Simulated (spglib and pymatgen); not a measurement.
# Nd2InGe2: one structure

A powder of Nd₂InGe₂ is tetragonal.

Simulated powder pattern, Fe Kα, λ = 1.93735 Å (kinematic, ideal powder, no thermal factors, no anomalous dispersion; the 18 strongest lines at most, above 1 %, up to 2θ = 90°):

| 2θ (°) | I/Imax (%) |
|---|---|
| 33.25 | 10 |
| 33.45 | 7.7 |
| 39.75 | 67 |
| 42.43 | 16 |
| 42.60 | 100 |
| 47.73 | 37 |
| 53.19 | 23 |
| 54.94 | 8.5 |
| 63.68 | 13 |
| 64.18 | 3.4 |
| 65.75 | 3.4 |
| 69.92 | 15 |
| 70.29 | 7.4 |
| 71.91 | 14 |
| 74.23 | 21 |
| 80.00 | 6.0 |
| 87.21 | 15 |
| 87.55 | 12 |

Task: Index the lines and give the lattice centring and cell parameters.

Result: Centring P, a = b = 7.571 Å, c = 4.328 Å, α = β = γ = 90.00°. Lines: 33.25° (210), 33.45° (111), 39.75° (201), 42.43° (220), 42.60° (211), 47.73° (310), 53.19° (002), 54.94° (320), 63.68° (410), 64.18° (212), 65.75° (330), 69.92° (411), 70.29° (222), 71.91° (331), 74.23° (312), 80.00° (322), 87.21° (511), 87.55° (412). The structure behind the pattern has space group P4/mbm (No. 127); the lines alone need not fix it.

Coordinates from mp-20575 of the Materials Project (computed, not measured). Worked out with spglib and pymatgen to 0.01 Å.
